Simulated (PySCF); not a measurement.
Gas-phase reaction: 2 F + C₄H₆ (butadiene) = 2 CH₂CHF

Method: PySCF energies plus ideal-gas RRHO corrections (1 bar). † marks an energy on the PBE0/def2-TZVP geometry and frequencies; other levels use their own. 6-31G* has spherical d functions here. Open shells (unrestricted): F (multiplicity 2); the rest are closed-shell singlets. Spin-orbit splitting is ignored; it lowers the true energy and changes the entropy of F. B3LYP is the form with VWN-RPA correlation.

PBE/def2-SVP gives ΔH°(298 K) = -621 kJ.

Question: What do HF/6-31G*, B3LYP/def2-TZVP†, LDA/def2-TZVP† give?

Answer: HF/6-31G*: -296 kJ; B3LYP/def2-TZVP†: -556 kJ; LDA/def2-TZVP†: -735 kJ. For scale, ΔH°(298 K) is -621 kJ at this level, -564 kJ at ωB97M-V/def2-TZVP†, and runs from -735 to -296 kJ over the 20 levels computed († marks an energy on the PBE0/def2-TZVP geometry).
